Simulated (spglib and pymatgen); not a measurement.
# NdZn$_{3}$: one structure

The cell below is in an arbitrary setting: basis, origin, orientation and order of atoms are not standard.

```
CELL_PARAMETERS angstrom
     -3.56714     1.91251    -1.95604
      6.15320     7.07258     6.02509
      2.74024    12.28539    -3.31649
ATOMIC_POSITIONS crystal
  Nd 0.87667 0.47118 0.96417
  Nd 0.00339 0.03454 0.90081
  Nd 0.19255 0.72370 0.40081
  Nd 0.06583 0.16034 0.46417
  Zn 0.95590 0.85926 0.77302
  Zn 0.18954 0.27648 0.95660
  Zn 0.75120 0.15456 0.27302
  Zn 0.28598 0.82470 0.90838
  Zn 0.82425 0.67129 0.21670
  Zn 0.24497 0.52359 0.14828
  Zn 0.78324 0.37018 0.45660
  Zn 0.10813 0.45517 0.71670
  Zn 0.11332 0.33562 0.59196
  Zn 0.96109 0.73971 0.64828
  Zn 0.31802 0.04032 0.09196
  Zn 0.87968 0.91840 0.40838
```

Problem. Find the space group, the conventional cell and the occupied Wyckoff positions.

Solution. Orthorhombic, point group mmm, Pearson symbol oP16; the primitive cell holds 16 atoms. Sites, in one of the equivalent choices of origin:

Space group Pnma (No. 62); a = 6.7271 Å, b = 4.4954 Å, c = 10.1969 Å, α = β = γ = 90.00°

```csv
atom,site,symmetry,x,y,z
Nd,4c,.m.,0.2183,0.2500,0.6554
Zn,4c,.m.,0.4658,0.2500,0.3919
Zn,4c,.m.,0.0905,0.2500,0.3524
Zn,4c,.m.,0.2259,0.7500,0.4532
```

Structure: Materials Project mp-1105669, relaxed with DFT. By spglib and pymatgen, symprec 0.01 Å.
